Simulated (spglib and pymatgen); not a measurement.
Space group I4/mcm (No. 140); a = b = 7.514 Å, c = 14.187 Å, α = β = γ = 90.00°

```json
[
 {"atom": "Ho", "site": "16l", "symmetry": "..m", "x": "0.3389", "y": "0.1611", "z": "0.1267"},
 {"atom": "Ho", "site": "4c", "symmetry": "4/m..", "x": "0.0000", "y": "0.0000", "z": "0.0000"},
 {"atom": "Co", "site": "8h", "symmetry": "m.2m", "x": "0.1338", "y": "0.3662", "z": "0.0000"},
 {"atom": "Bi", "site": "4a", "symmetry": "422", "x": "0.0000", "y": "0.0000", "z": "0.2500"}
]
```

Question: List the strongest reflections for neutron radiation (λ = 1.5401 Å).

Answer: Simulated powder pattern, neutron, λ = 1.5401 Å (kinematic, ideal powder, no thermal factors, coherent scattering alone; the 30 strongest lines at most, above 1 %, up to 2θ = 90°):

```tsv
2θ (°)	d (Å)	I/Imax (%)	hkl
27.24	3.270	51	(211)
30.26	2.950	63	(114)
32.66	2.739	93	(213)
33.70	2.656	24	(220)
34.75	2.579	81	(204)
37.82	2.376	100	(310)
41.61	2.168	52	(215)
50.43	1.807	19	(411)
51.47	1.773	32	(008)
52.68	1.735	19	(217)
53.85	1.700	22	(413)
54.56	1.680	27	(420)
55.28	1.660	39	(404)
58.16	1.584	74	(334)
60.29	1.533	16	(415)
62.95	1.475	17	(228)
65.62	1.421	80	(318)
67.36	1.389	13	(521)
68.93	1.361	33	(514)
69.26	1.355	14	(417)
70.26	1.338	33	(523)
70.87	1.328	16	(440)
73.40	1.289	17	(530)
75.89	1.252	31	(600)
75.91	1.252	26	(525)
78.30	1.220	33	(428)
79.52	1.204	25	(2 1 11)
85.08	1.139	15	(543)
86.13	1.128	20	(2 0 12)
86.25	1.127	40	(624)
```

Structure: Materials Project mp-570022, relaxed with DFT. Worked out with spglib and pymatgen to 0.01 Å.
